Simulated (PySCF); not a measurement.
Gas-phase reaction: 3 HF + 6 CH₂ = CH₃CF₃ + 2 C₂H₆

Method: PySCF energies plus ideal-gas RRHO corrections (1 bar). † marks an energy on the PBE0/def2-TZVP geometry and frequencies; other levels use their own. 6-31G* has spherical d functions here. Open shells (unrestricted): CH₂ (multiplicity 3); the rest are closed-shell singlets. B3LYP is the form with VWN-RPA correlation.

HF/6-31G* gives ΔH°(298 K) = -1799 kJ.

Problem. What do BLYP/def2-TZVP†, PBE/def2-SVP, B3LYP/def2-TZVP† give?

Solution. BLYP/def2-TZVP†: -2411 kJ; PBE/def2-SVP: -2654 kJ; B3LYP/def2-TZVP†: -2426 kJ. For scale, ΔH°(298 K) is -1799 kJ at this level, -2517 kJ at ωB97M-V/def2-TZVP†, and runs from -3526 to -1670 kJ over the 20 levels computed († marks an energy on the PBE0/def2-TZVP geometry).
